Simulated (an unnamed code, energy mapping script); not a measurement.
## CrTe: energy mapping under PBE+U with a computed U

Aim: the exchange couplings of CrTe from the energies of a few collinear orders, and the ordering temperature that they give.

Main program and level: unnamed code; PBE with U on Cr d by linear response, ortho-atomic projectors; plane waves, U on orthogonalised atomic orbitals unless named otherwise, collinear spin, no spin–orbit coupling.

### 1. Starting point

It takes space group P6_3/mmc (No. 194, hexagonal). Conventional cell: a = 3.981 Å, b = 3.981 Å, c = 6.211 Å, α = 90.00°, β = 90.00°, γ = 120.00°. Cr has 6 Te at 2.77 Å and 2 Cr at 3.11 Å nearest. Nearest to Te lie 6 Cr at 2.77 Å. Farther neighbours and most contacts between anions are not listed.

As a file:

```cif
data_structure
_symmetry_space_group_name_H-M 'P 1'
_symmetry_Int_Tables_number 1
_cell_length_a 3.9810
_cell_length_b 3.9810
_cell_length_c 6.2110
_cell_angle_alpha 90.000
_cell_angle_beta 90.000
_cell_angle_gamma 120.000
_cell_volume 85.25
loop_
_atom_site_label
_atom_site_type_symbol
_atom_site_fract_x
_atom_site_fract_y
_atom_site_fract_z
_atom_site_occupancy
Cr1 Cr 0.00000 0.00000 0.00000 1
Cr2 Cr 0.00000 0.00000 0.50000 1
Te3 Te 0.33333 0.66667 0.25000 1
Te4 Te 0.66667 0.33333 0.75000 1
```

With a computed U no number in the result is fitted to experiment, though U carries the errors of its own one-shot run.

### 2. The Hubbard U from the response of the shell

A small shift of the shell's potential moves charge, once with all else frozen (χ₀) and once with the crystal screening it (χ); U is the difference of their inverses, taken as matrices. The response is summed over a mesh of wavevectors, so that a shifted site feels less of its own images.

Contents of input.yaml:

```yaml
crystal:
  lattice:
    - [3.981, 0.0, 0.0]
    - [-1.9905, 3.447647132, 0.0]
    - [0.0, 0.0, 6.211]
  atoms:
    - { symbol: Cr, position: [0.0, 0.0, 0.0], spin: 3.0 }
    - { symbol: Cr, position: [0.0, 0.0, 0.5], spin: -3.0 }
    - { symbol: Te, position: [0.333333333, 0.666666667, 0.25] }
    - { symbol: Te, position: [0.666666667, 0.333333333, 0.75] }
magnetization:
  spin_polarized: true
kpoints:
  mp_grid: { grid: [8, 8, 4] }
hamiltonian:
  xc: pbe
  hubbard:
    sites: [{ species: Cr, l: d, u_eff: linear-response }]
    projectors: ortho-atomic
    lr: { qmesh: [2, 2, 1], qmesh_shift: [0.5, 0.5, 0.5] }
scf:
  occupations: { method: fermi_dirac, width: 0.05 }
output:
  eigenvalues: true
```

Launch:

```bash
> dft run input.yaml --threads 4 --pin off --max-ram 8192MiB --backend cpu --events-out ev --progress --plain --runs-dir out
```

Numbers of over 12 decimals in the logs are rounded to 6 here.

The log of the run:

```text
Engine: dft, aarch64-unknown-linux-gnu
Pseudopotentials: kind: paw
Pseudopotential: Cr, paw, valence charge 14, recommended cutoff 420 eV (normal), Cr.paw
Pseudopotential: Te, paw, valence charge 16, recommended cutoff 420 eV (normal), Te.paw
Functional definition: PBE
  parameter kappa = 0.804
  parameter beta = 0.066725
  exchange = pbe_x(kappa = kappa, mu = beta*pi^2/3)
  correlation = pbe_c(beta = beta)
davidson cushion auto → off  (block headroom 10 ≥ Hubbard manifold empty extent 5; pin scf.eigensolver.cushion to override)
LR-U cycle 1: input U_eff = [0.000, 0.000] eV
Crystal: 4 atoms, lattice volume = 85.246 Å³
Basis set: ecut = 420 eV, 1701 PW (Γ)
Bands: 40, of which v1, the nominal top of the filled ones, is band 30 counted from 1 (29 counted from 0)
Symmetry: 12 space group operations
Space group: P-3m1 (ITA 164), of the structure as read, at distance tolerance 4.4e-5 Å
Magnetic group: BNS 194.269 (UNI 1499), of the structure as read, at distance tolerance 4.4e-5 Å
k-points: 35 of 256
Non-local potential: Cr, projectors of the file, l = 0: 3, l = 1: 2, l = 2: 3, l = 3: 1
Non-local potential: Te, projectors of the file, l = 0: 2, l = 1: 2, l = 2: 2, l = 3: 2
PAW form: soft (Blöchl's): semilocal exchange-correlation on the pseudo side does not see the compensation charge
PAW one-centre angular grid: Cr, 590 points (default); XC on 64 Gauss nodes
PAW one-centre angular grid: Te, 590 points (default); XC on 64 Gauss nodes
Initial density: superposition of atomic densities (chi_scale 0.1, normalization cell)
Starting moments: Σ|m| = 6 μB on 2 of 4 sites
Starting magnetic order: altermagnet, g-wave, bulk spin-momentum locking; spin-degenerate planes through Γ normal to [0 0 1], [1 -1 0], [1 2 0], [2 1 0] of the run's lattice
Initial wavefunctions: pseudopotential atomic-orbital guess
Functional: x = pbe(κ = 0.804, μ = 0.219515), c = pbe(β = 0.066725)
iter 1 solved again at ethr=1.26e-2 eV; its pass at ethr=1.00e-1 eV (dr2=7.58e0 eV) is discarded
SCF iter   1: F=—  HF=-20715.921649 eV  |F-HF|=—  |Δ(HF+E_count)|=         —  Δρ=5.41e-2 (↑5.41e-2 ↓5.41e-2)  dr2=7.62e0  dr2_m=7.81e-1  M=-0.000 μB ∫|m|=5.946 μB  β_m=0.30  ethr=1.26e-2  ⟨swp⟩=2.6  Hψ=13465  notcnv=0
preconditioner: auto → Kerker (q_TF=auto, 2.573 Å⁻¹)  [metal: Δε(μ)=0.004 eV  Ē_g=7.607 eV  σ=0.050 eV  W_gap=0.02  n_scr=22 (ndim 8)  ℏωp=19.7 eV  f_vac=0.000  D(μ)=4.46/eV (n_scr^D=36)]
spin=Collinear: Kerker preconditioning applied to the charge; magnetization (m = ρ↑ − ρ↓) channel mixes plain (no charge-response kernel on spin).
iter 2 solved again at ethr=1.24e-3 eV; its pass at ethr=1.26e-2 eV (dr2=7.42e-1 eV) is discarded
SCF iter   2: F=—  HF=-20715.038089 eV  |F-HF|=—  |Δ(HF+E_count)|=   8.84e-1  Δρ=1.85e-2 (↑1.85e-2 ↓1.85e-2)  dr2=7.25e-1  dr2_m=1.25e-1  M=0.000 μB ∫|m|=6.449 μB  β_m=1.00  ethr=1.24e-3  ⟨swp⟩=3.7  Hψ=12157  notcnv=0  defer=15
SCF iter   3: F=—  HF=-20715.226450 eV  |F-HF|=—  |Δ(HF+E_count)|=   1.88e-1  Δρ=1.07e-2 (↑1.07e-2 ↓1.07e-2)  dr2=1.22e-1  dr2_m=4.59e-2  M=-0.000 μB ∫|m|=6.830 μB  β_m=1.00  ethr=1.21e-3  ⟨swp⟩=3.7  Hψ=6563  notcnv=0  defer=36
SCF iter   4: F=—  HF=-20715.196789 eV  |F-HF|=—  |Δ(HF+E_count)|=   2.97e-2  Δρ=2.32e-3 (↑2.32e-3 ↓2.31e-3)  dr2=7.58e-3  dr2_m=1.46e-3  M=0.002 μB ∫|m|=6.935 μB  β_m=1.00  ethr=2.04e-4  ⟨swp⟩=3.9  Hψ=7477  notcnv=0  defer=25
SCF iter   5: F=—  HF=-20715.224714 eV  |F-HF|=—  |Δ(HF+E_count)|=   2.79e-2  Δρ=2.56e-3 (↑2.39e-3 ↓2.56e-3)  dr2=1.32e-2  dr2_m=2.53e-3  M=-0.001 μB ∫|m|=6.997 μB  β_m=0.30  ethr=1.26e-5  ⟨swp⟩=4.3  Hψ=7944  notcnv=0  defer=15
Mixer restart at iter 5: flushing history
spin-set hold released at iteration 5 (site moments contracting): the magnetisation degrees of freedom join the quasi-Newton model from the next iteration; the mixer history was flushed
[...]
NSCF: frozen V_eff on 35 k-points
NSCF: frozen V_eff on 288 k-points
DFPT response loops at q = (0.25, -0.25, -0.5) (fractional): preconditioner auto → Kerker (q_TF=auto, 2.573 Å⁻¹) (partly filled bands, converged f_vac=0.000); β = 1.00, the filter's whole step (`scf.mixing.beta` (0.30) is not read by the response loops under this deck's `scf.mixing.preconditioner`; to damp them name `kerker` or `kerker_dos`, under which they read `scf.mixing.beta`, and type it under 1.00, their step now; both keys bind the ground state too); Broyden in place of MSR1
NSCF: frozen V_eff on 272 k-points
DFPT response loops at q = (0.25, 0.25, -0.5) (fractional): mixed as the last ones told, above
LR-U cycle 1: largest |computed − input| of the U and V asked for = 4.1570 eV
LR-U result after 1 cycle(s), on the 2×2×1 q mesh at shift [0.5, 0.5, 0.5]:
  orbit [0]: n₀ = 5.1233, χ₀ = -1.3565 eV⁻¹, χ = -0.2043 eV⁻¹, U = 4.157 eV, projected Ū = 4.157 eV over the magnetic orbit of site 0 (written back: yes)
  orbit [1]: n₀ = 5.1233, χ₀ = -1.3565 eV⁻¹, χ = -0.2043 eV⁻¹, U = 4.157 eV, projected Ū = 4.157 eV over the magnetic orbit of site 0 (written back: yes)
  q = [0.2500, 0.2500, -0.5000], weight 0.5000: sites [0] shifted on 136 pairs of k-points with 40 bands, 8 passes, the loops' stops and last bands leave some 1.3e-4 eV⁻¹ in χ
  q = [0.2500, -0.2500, -0.5000], weight 0.5000: sites [0] shifted on 144 pairs of k-points with 40 bands, 9 passes, the loops' stops and last bands leave some 1.1e-4 eV⁻¹ in χ
[...]
spin=Collinear: Kerker preconditioning applied to the charge; magnetization (m = ρ↑ − ρ↓) channel mixes plain (no charge-response kernel on spin).
[...]
spin-set hold released at iteration 5 (site moments contracting): the magnetisation degrees of freedom join the quasi-Newton model from the next iteration; the mixer history was flushed
[...]
SCF 2 converged in 14 iterations: F = -20711.472424 eV  dr2 = 3.03e-9
Symmetry: 4 space group operations
k-points: 78 of 256
[...]
Starting moments: Σ|m| = 6 μB on 2 of 4 sites; this step starts from the density that it was given
[...]
spin=Collinear: Kerker preconditioning applied to the charge; magnetization (m = ρ↑ − ρ↓) channel mixes plain (no charge-response kernel on spin).
[...]
an SCF along what the orbitals of the run's state read of its open shells (or to have them read: on a GPU, or by another smearing), with 8 of the crystal's symmetry operations given up (78 k-points in place of 35), reached no lower state that the run goes on to. This is no proof of a minimum
SCF converged after 14 iterations
Magnetization: -0.0000 μB (30.0000 up, 30.0000 down)
Absolute magnetization: 8.7812 μB (∫|ρ↑−ρ↓|, with the PAW one-centre terms)
Spin contamination: 4.3862 ħ² per cell (⟨S²⟩ above its minimum at these occupations)
Per-site moments (μB) at R_I (Å): [(3.884230, 1.144182), (-3.884237, 1.144182), (1.7945195257656207e-6, 1.144182), (1.7945195261201138e-6, 1.144182)]
Free energy (F): -20711.472424 eV
Harris-Foulkes:  -20711.472424 eV  (|F-HF|=1.93e-10)
Internal energy: -20711.438417 eV  (E = F + TS)
E sigma→0 (E₀):  -20711.455420 eV
Entropy (-TS):   -0.034006 eV (-8.502 meV/atom)
Fermi energy:    12.959408 eV
--- Per-component energies (eV) ---
  E_band       = -859.094115
  E_kinetic    = 1054.824612
  E_local      = -5281.692083  (includes V_loc(G=0)·N_el)
  E_nonlocal   = -444.749884
  E_hartree    = 2825.906163
  E_xc         = -527.426174
  E_vxc        = -563.934336  (∫ρ·V_xc dr)
  E_hubbard    = 2.785320  (on-site DFT+U / exact-exchange correction)
  E_vhub       = -15.126548  (the Hubbard potential's part of the band-sum identity)
  E_paw        = -11729.505046  (= ΣΔE_a)
  E_vpaw       = -1260.231660  (= ΣTr[D̂ρ^β])
  E_aug_tail   = 0.000358  (compensation charges beyond the density's cutoff)
  E_ewald      = -6611.581683
  E_smearing   = -0.034006  (= −TS)
  E_closure    = 0.000000  (closes the sum)
  Σ components = -20711.472424   (vs F -20711.472424, Δ=0.00e0)
--- Band table (eV; the first three rows and the last of 70) ---
  k-point 0 ↑: bands = [... 26 lower, 12.3653, 12.3653, 12.8492, 12.8492, 12.9255, 15.9759, 16.7047, 16.7047, ... 6 higher]
  k-point 1 ↑: bands = [... 26 lower, 11.7618, 11.7618, 11.8522, 13.5603, 13.5603, 15.8264, 16.5230, 16.5230, ... 6 higher]
  k-point 2 ↑: bands = [... 26 lower, 10.8858, 11.4328, 11.4328, 14.0286, 14.0286, 15.6738, 16.2969, 16.2969, ... 6 higher]
  k-point 34 ↓: bands = [... 26 lower, 10.0150, 10.3197, 10.3950, 12.9921, 13.4316, 16.1589, 16.7304, 16.9535, ... 6 higher]
Occupation matrices written to <dir>
```

The job ended after 2.8 min (4 threads of Arm Neoverse V1, shared host; peak memory 1.8 GiB).

The column dr2 measures how far the density is from self-consistency, as an energy; F and HF (Harris–Foulkes) agree once it is small.

Site by site:

| site | electrons | χ₀ (1/eV) | χ (1/eV) | U (eV) |
| --- | --- | --- | --- | --- |
| Cr1 | 5.123 | -1.356 | -0.2043 | 4.16 |
| Cr2 | 5.123 | -1.356 | -0.2043 | 4.16 |

For Cr1 the on-site elements alone give 1/χ₀ − 1/χ = 4.16 eV, the inverses of the full matrices 4.16 eV, and the program reports 4.16 eV. The state, moments and gap printed next belong to the closing SCF at this U.

The mean over each element's sites is typed into the runs below, where the first set of runs used U = 3.5 eV on Cr d, ortho-atomic projectors.

### 3. Seed run in the crystal's own cell

A corrected shell can settle in several orbital fillings. One parallel run, with an occupation width a fifth wider than the orders use, therefore is to supply the occupation matrices. All orders start from them.

Contents of input.yaml:

```yaml
crystal:
  lattice:
    - [3.981, 0.0, 0.0]
    - [-1.9905, 3.447647132, 0.0]
    - [0.0, 0.0, 6.211]
  atoms:
    - { symbol: Cr, position: [0.0, 0.0, 0.0], spin: 3.0 }
    - { symbol: Cr, position: [0.0, 0.0, 0.5], spin: 3.0 }
    - { symbol: Te, position: [0.333333333, 0.666666667, 0.25] }
    - { symbol: Te, position: [0.666666667, 0.333333333, 0.75] }
magnetization:
  spin_polarized: true
kpoints:
  mp_grid: { grid: [11, 11, 6] }
hamiltonian:
  xc: pbe
  hubbard:
    sites: [{ species: Cr, l: d, u_eff: 4.16 }]
    projectors: ortho-atomic
scf:
  occupations: { method: fermi_dirac, width: 0.06 }
output:
  eigenvalues: true
```

The log of the run:

```text
[...]
Crystal: 4 atoms, lattice volume = 85.246 Å³
Basis set: ecut = 420 eV, 1701 PW (Γ)
Bands: 40, of which v1, the nominal top of the filled ones, is band 30 counted from 1 (29 counted from 0)
Symmetry: 24 space group operations
[...]
k-points: 64 of 726
[...]
Starting moments: Σ|m| = 6 μB on 2 of 4 sites
[...]
SCF iter   1: F=—  HF=-20710.779119 eV  |F-HF|=—  |Δ(HF+E_count)|=         —  Δρ=5.00e-2 (↑2.52e-2 ↓5.00e-2)  dr2=3.54e0  dr2_m=5.67e-1  M=7.941 μB ∫|m|=8.219 μB  β_m=1.00  ethr=3.10e-3  ⟨swp⟩=6.5  Hψ=19877  notcnv=0  defer=1
[...]
SCF iter  15: F=-20712.085833 eV  HF=-20712.085833 eV  |F-HF|=6.35e-9  |Δ(HF+E_count)|=   8.57e-8  Δρ=3.49e-6 (↑3.49e-6 ↓1.74e-6)  dr2=2.43e-8  dr2_m=2.59e-9  M=8.000 μB ∫|m|=9.240 μB  ethr=1.67e-10  ⟨swp⟩=6.4  Hψ=13104  notcnv=0
SCF 1 converged in 15 iterations: F = -20712.085833 eV  dr2 = 2.43e-8
[...]
SCF converged after 15 iterations
Magnetization: 8.0001 μB (34.0000 up, 26.0000 down)
Absolute magnetization: 9.2495 μB (∫|ρ↑−ρ↓|, with the PAW one-centre terms)
[...]
Per-site moments (μB) at R_I (Å): [(3.914005, 1.144182), (3.914005, 1.144182), (-0.242280, 1.144182), (-0.242280, 1.144182)]
Free energy (F): -20712.085833 eV
[...]
Internal energy: -20712.069983 eV  (E = F + TS)
E sigma→0 (E₀):  -20712.077908 eV
Entropy (-TS):   -0.015850 eV (-3.962 meV/atom)
Fermi energy:    13.072619 eV
[...]
--- Band table (eV; the first three rows and the last of 128) ---
  k-point 0 ↑: bands = [... 26 lower, 9.6707, 9.6707, 10.6680, 10.6680, 11.6573, 12.4254, 12.4254, 13.0894, ... 6 higher]
  k-point 1 ↑: bands = [... 26 lower, 9.5760, 9.5760, 10.4388, 10.4388, 11.4819, 12.4958, 12.7459, 12.7459, ... 6 higher]
  k-point 2 ↑: bands = [... 26 lower, 9.5160, 9.5160, 10.0551, 10.0551, 11.1334, 11.4986, 13.3920, 13.3920, ... 6 higher]
  k-point 63 ↓: bands = [... 26 lower, 16.0157, 16.0157, 16.7508, 16.7508, 17.2802, 17.2802, 17.5612, 17.5612, ... 6 higher]
Occupation matrices written to <dir>
```

Run time: 9.6 s. Hardware: 4 threads; peak memory 0.73 GiB; 35 s of CPU time.

Numbers from this step:

```yaml
final_state: ferromagnetic
electrons_in_the_corrected_shells: 4.986, 4.986 e
largest_moment: 3.914 μB
```

### 4. Run 1 (parallel; cell A, 4 atoms)

The parallel order is the zero of energy for this cell and mesh.

input.yaml, the sections that differ from step 3:

```yaml
hamiltonian:
  xc: pbe
  hubbard:
    sites:
      - { species: Cr, l: d, u_eff: 4.16 }
      - { site: 0, l: d, u_eff: 4.16, starting_ns: [{ spin: up, occupation_matrix: cr1_major }, { spin: down, occupation_matrix: cr1_minor }] }
      - { site: 1, l: d, u_eff: 4.16, starting_ns: [{ spin: up, occupation_matrix: cr2_major }, { spin: down, occupation_matrix: cr2_minor }] }
    projectors: ortho-atomic
    occupation_matrices:
      cr1_major:
        matrix:
          - [0.979, 0.0, 0.0, 0.0, 0.0]
          - [0.0, 0.892, 0.0, 0.0, -0.064]
          - [0.0, 0.0, 0.892, -0.064, 0.0]
          - [0.0, 0.0, -0.064, 0.939, 0.0]
          - [0.0, -0.064, 0.0, 0.0, 0.939]
      cr1_minor:
        matrix:
          - [0.038, 0.0, 0.0, 0.0, 0.0]
          - [0.0, 0.092, 0.0, 0.0, 0.044]
          - [0.0, 0.0, 0.092, 0.044, 0.0]
          - [0.0, 0.0, 0.044, 0.062, 0.0]
          - [0.0, 0.044, 0.0, 0.0, 0.062]
      cr2_major:
        matrix:
          - [0.979, 0.0, 0.0, 0.0, 0.0]
          - [0.0, 0.892, 0.0, 0.0, 0.064]
          - [0.0, 0.0, 0.892, 0.064, 0.0]
          - [0.0, 0.0, 0.064, 0.939, 0.0]
          - [0.0, 0.064, 0.0, 0.0, 0.939]
      cr2_minor:
        matrix:
          - [0.038, 0.0, 0.0, 0.0, 0.0]
          - [0.0, 0.092, 0.0, 0.0, -0.044]
          - [0.0, 0.0, 0.092, -0.044, 0.0]
          - [0.0, 0.0, -0.044, 0.062, 0.0]
          - [0.0, -0.044, 0.0, 0.0, 0.062]
scf:
  occupations: { method: fermi_dirac, width: 0.05 }
# crystal, magnetization, kpoints, output: as in step 3
```

The log of the run:

```text
[...]
Crystal: 4 atoms, lattice volume = 85.246 Å³
Basis set: ecut = 420 eV, 1701 PW (Γ)
Bands: 40, of which v1, the nominal top of the filled ones, is band 30 counted from 1 (29 counted from 0)
Symmetry: 24 space group operations
[...]
k-points: 64 of 726
[...]
Starting moments: Σ|m| = 6 μB on 2 of 4 sites
[...]
SCF iter   1: F=—  HF=-20711.427951 eV  |F-HF|=—  |Δ(HF+E_count)|=         —  Δρ=5.19e-2 (↑2.35e-2 ↓5.19e-2)  dr2=3.10e0  dr2_m=6.99e-1  M=8.000 μB ∫|m|=8.396 μB  β_m=1.00  ethr=3.10e-3  ⟨swp⟩=6.4  Hψ=19783  notcnv=0
[...]
SCF iter  12: F=-20712.083393 eV  HF=-20712.083393 eV  |F-HF|=2.92e-8  |Δ(HF+E_count)|=   4.65e-8  Δρ=7.57e-6 (↑7.57e-6 ↓1.64e-6)  dr2=4.42e-8  dr2_m=1.14e-8  M=8.000 μB ∫|m|=9.239 μB  ethr=1.67e-10  ⟨swp⟩=6.3  Hψ=17172  notcnv=0
SCF 1 converged in 12 iterations: F = -20712.083393 eV  dr2 = 4.42e-8
[...]
SCF converged after 12 iterations
Magnetization: 8.0000 μB (34.0000 up, 26.0000 down)
Absolute magnetization: 9.2493 μB (∫|ρ↑−ρ↓|, with the PAW one-centre terms)
[...]
Per-site moments (μB) at R_I (Å): [(3.913938, 1.144182), (3.913938, 1.144182), (-0.242263, 1.144182), (-0.242263, 1.144182)]
Free energy (F): -20712.083393 eV
[...]
Internal energy: -20712.072222 eV  (E = F + TS)
E sigma→0 (E₀):  -20712.077807 eV
Entropy (-TS):   -0.011171 eV (-2.793 meV/atom)
Fermi energy:    13.072114 eV
[...]
--- Specified on-site occupations, and those of the state reported ---
  electrons in the specified blocks: 9.9740 specified, 9.9723 found
  site 0 (l=d) ↓: largest change of an orbital's occupation 0.0006; electrons 0.3460 specified, 0.3458 found; spectral distance 0.0010
[...]
site 1 (l=d) ↑: largest change of an orbital's occupation 0.0004; electrons 4.6410 specified, 4.6404 found; spectral distance 0.0004
[...]
--- Band table (eV; the first three rows and the last of 128) ---
  k-point 0 ↑: bands = [... 26 lower, 9.6705, 9.6705, 10.6682, 10.6682, 11.6573, 12.4255, 12.4255, 13.0895, ... 6 higher]
  k-point 1 ↑: bands = [... 26 lower, 9.5758, 9.5758, 10.4391, 10.4391, 11.4820, 12.4959, 12.7459, 12.7459, ... 6 higher]
  k-point 2 ↑: bands = [... 26 lower, 9.5164, 9.5164, 10.0554, 10.0554, 11.1334, 11.4987, 13.3920, 13.3920, ... 6 higher]
  k-point 63 ↓: bands = [... 26 lower, 16.0157, 16.0157, 16.7508, 16.7508, 17.2806, 17.2806, 17.5615, 17.5615, ... 6 higher]
Occupation matrices written to <dir>
```

Run time: 7.7 s. Hardware: 4 threads; peak memory 0.71 GiB.

Spin moment in the sphere by atom:

| atom | spin moment in the sphere (μB) |
| --- | --- |
| Cr1 | 3.91 |
| Cr2 | 3.91 |
| Te3 | -0.24 |
| Te4 | -0.24 |

The run ends ferromagnetic.

(Continued in part 2 of 3.)

[Logs and program files are shortened in this print: banners, set-up blocks, solver, clock and traceback lines can be left out without a mark of their own.]

[Logs are printed without paths, hosts, clocks, repeated set-up lines and the standing remarks that a program may print on its own settings, such as how far it seeks lower states.]

[Hosts, paths, dates, database ids (printed as entryN), source tags and the programs' standing remarks are cut or masked in the printed files.]

[Where a cell is said to come from a database of computed structures, the database is the Materials Project.]
